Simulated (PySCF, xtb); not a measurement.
Ge₂H₅, SMILES [GeH2][GeH3] (connectivity only; charge and spin as stated), charge +1, multiplicity 1.

Harmonic wavenumbers (cm⁻¹) from xtb with GFN2-xTB at its own minimum, in rising order: 19, 198, 207, 355, 450, 470, 635, 761, 769, 844, 1702, 1789, 1926, 2016, 2018.

Question: What does B3LYP-D3(BJ)/def2-TZVP in PySCF give at its own minimum? (Estimate from the structure and the level; the computed values follow.)

Answer: 34, 221, 328, 351, 539, 606, 734, 847, 853, 888, 2136, 2157, 2171, 2197, 2217. Paired by order, the mean absolute difference is 142 cm⁻¹ and the zero-point energies are 20.2 and 23.3 kcal/mol.
